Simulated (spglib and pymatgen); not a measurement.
```
CELL_PARAMETERS angstrom
      5.85598     0.00000     0.00000
     -2.92799     5.07143     0.00000
      0.00000     0.00000    14.12380
ATOMIC_POSITIONS crystal
  Ba 0.66667 0.33333 0.91137
  Ba 0.33333 0.66667 0.08863
  Ba 0.33333 0.66667 0.41137
  Ba 0.66667 0.33333 0.58863
  Ba 0.00000 0.00000 0.25000
  Ba 0.00000 0.00000 0.75000
  Mg 0.00000 0.00000 0.50000
  Mg 0.00000 0.00000 0.00000
  Ru 0.33333 0.66667 0.83920
  Ru 0.66667 0.33333 0.16080
  Ru 0.66667 0.33333 0.33920
  Ru 0.33333 0.66667 0.66080
  O  0.65416 0.82708 0.91475
  O  0.34584 0.17292 0.08525
  O  0.82708 0.65416 0.41475
  O  0.17292 0.34584 0.58525
  O  0.17292 0.82708 0.91475
  O  0.82708 0.17292 0.08525
  O  0.34584 0.17292 0.41475
  O  0.65416 0.82708 0.58525
  O  0.17292 0.34584 0.91475
  O  0.82708 0.65416 0.08525
  O  0.82708 0.17292 0.41475
  O  0.17292 0.82708 0.58525
  O  0.49229 0.98457 0.75000
  O  0.50771 0.01543 0.25000
  O  0.50771 0.49229 0.25000
  O  0.49229 0.50771 0.75000
  O  0.01543 0.50771 0.75000
  O  0.98457 0.49229 0.25000
```

Convert this structure to an XYZ file.


```xyz
30
Lattice="5.8560 0.0000 0.0000 -2.9280 5.0714 0.0000 0.0000 0.0000 14.1238" Properties=species:S:1:pos:R:3 pbc="T T T"
Ba     2.9280     1.6905    12.8720
Ba     0.0000     3.3810     1.2518
Ba     0.0000     3.3810     5.8101
Ba     2.9280     1.6905     8.3137
Ba     0.0000     0.0000     3.5309
Ba     0.0000     0.0000    10.5928
Mg     0.0000     0.0000     7.0619
Mg     0.0000     0.0000     0.0000
Ru     0.0000     3.3810    11.8527
Ru     2.9280     1.6905     2.2711
Ru     2.9280     1.6905     4.7908
Ru     0.0000     3.3810     9.3330
O      1.4091     4.1945    12.9197
O      1.5189     0.8770     1.2041
O      2.9280     3.3175     5.8578
O      0.0000     1.7539     8.2660
O     -1.4091     4.1945    12.9197
O      4.3371     0.8770     1.2041
O      1.5189     0.8770     5.8578
O      1.4091     4.1945     8.2660
O      0.0000     1.7539    12.9197
O      2.9280     3.3175     1.2041
O      4.3371     0.8770     5.8578
O     -1.4091     4.1945     8.2660
O      0.0000     4.9932    10.5928
O      2.9280     0.0783     3.5309
O      1.5318     2.4966     3.5309
O      1.3962     2.5748    10.5928
O     -1.3962     2.5748    10.5928
O      4.3242     2.4966     3.5309
```

Coordinates from mp-6520 of the Materials Project (computed, not measured). Analysis: spglib and pymatgen, 0.01 Å.
